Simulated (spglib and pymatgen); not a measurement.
## MnHg2Te3: a form to analyse

An unreduced description of a crystal follows.

```xyz
6
Lattice="2.2415 1.1997 -3.8490 9.5981 -3.5895 4.4707 5.5811 -9.0269 8.7291" Properties=species:S:1:pos:R:3 pbc="T T T"
Hg     8.9143    -8.4941     7.0371
Hg     8.3137    -3.6430     2.6710
Mn    13.3682    -7.8466     7.0686
Te    10.7506    -4.5543     3.8061
Te    11.3684    -9.4119     8.1802
Te     6.1187    -5.1354     3.6918
```

Task: Find the space group, the conventional cell and the occupied Wyckoff positions.

Result: Trigonal, point group 3m, Pearson symbol hP6; the primitive cell holds 6 atoms. Sites, in one of the equivalent choices of origin:

Space group P3m1 (No. 156); a = 4.6129 Å, b = 4.6129 Å, c = 11.1801 Å, α = 90.00°, β = 90.00°, γ = 120.00°

| atom | site | symmetry | x | y | z |
|---|---|---|---|---|---|
| Mn | 1b | 3m. | 0.3333 | 0.6667 | 0.6628 |
| Hg | 1a | 3m. | 0.0000 | 0.0000 | 0.9967 |
| Hg | 1c | 3m. | 0.6667 | 0.3333 | 0.3383 |
| Te | 1a | 3m. | 0.0000 | 0.0000 | 0.2506 |
| Te | 1c | 3m. | 0.6667 | 0.3333 | 0.5940 |
| Te | 1b | 3m. | 0.3333 | 0.6667 | 0.9075 |

Coordinates from mp-1221591 of the Materials Project (computed, not measured). (spglib and pymatgen; tolerance 0.01 Å.)
